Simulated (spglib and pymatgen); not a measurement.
Rb$_{2}$Ni$_{3}$S$_{4}$ structure problem

This cell was written in a non-standard basis with a shifted origin.

```cif
data_Ni3Rb2S4
_chemical_formula_sum 'Ni3 Rb2 S4'
_space_group_name_H-M_alt 'P 1'
_space_group_IT_number 1
_cell_length_a 10.31384
_cell_length_b 8.48589
_cell_length_c 7.47765
_cell_angle_alpha 41.773
_cell_angle_beta 146.763
_cell_angle_gamma 145.363
loop_
_space_group_symop_operation_xyz
  'x, y, z'
loop_
_atom_site_label
_atom_site_type_symbol
_atom_site_fract_x
_atom_site_fract_y
_atom_site_fract_z
_atom_site_occupancy
Ni1 Ni 0.80284 0.35569 0.20983 1
Ni2 Ni 0.80284 0.85569 0.70983 1
Ni3 Ni 0.30284 0.85569 0.20983 1
Rb1 Rb 0.14070 0.19355 0.38555 1
Rb2 Rb 0.46498 0.51783 0.03411 1
S1 S 0.73927 0.12734 0.58269 1
S2 S 0.53119 0.91926 0.16653 1
S3 S 0.07449 0.79212 0.25313 1
S4 S 0.86641 0.58404 0.83697 1
```

Reduce this cell to its standard setting and name the space group.

Orthorhombic, point group mmm, Pearson symbol oF36; the primitive cell holds 9 atoms. Sites, in one of the equivalent choices of origin:

Space group Fmmm (No. 69); a = 5.8621 Å, b = 9.9371 Å, c = 13.7585 Å, α = β = γ = 90.00°

```json
[
 {"atom": "Rb", "site": "8i", "symmetry": "mm2", "x": "0.0000", "y": "0.0000", "z": "0.3379"},
 {"atom": "Ni", "site": "4a", "symmetry": "mmm", "x": "0.0000", "y": "0.0000", "z": "0.0000"},
 {"atom": "Ni", "site": "8e", "symmetry": "..2/m", "x": "0.2500", "y": "0.2500", "z": "0.0000"},
 {"atom": "S", "site": "16m", "symmetry": "m..", "x": "0.0000", "y": "0.1676", "z": "0.1040"}
]
```

Structure: Materials Project mp-1079718, relaxed with DFT. (spglib and pymatgen; tolerance 0.01 Å.)
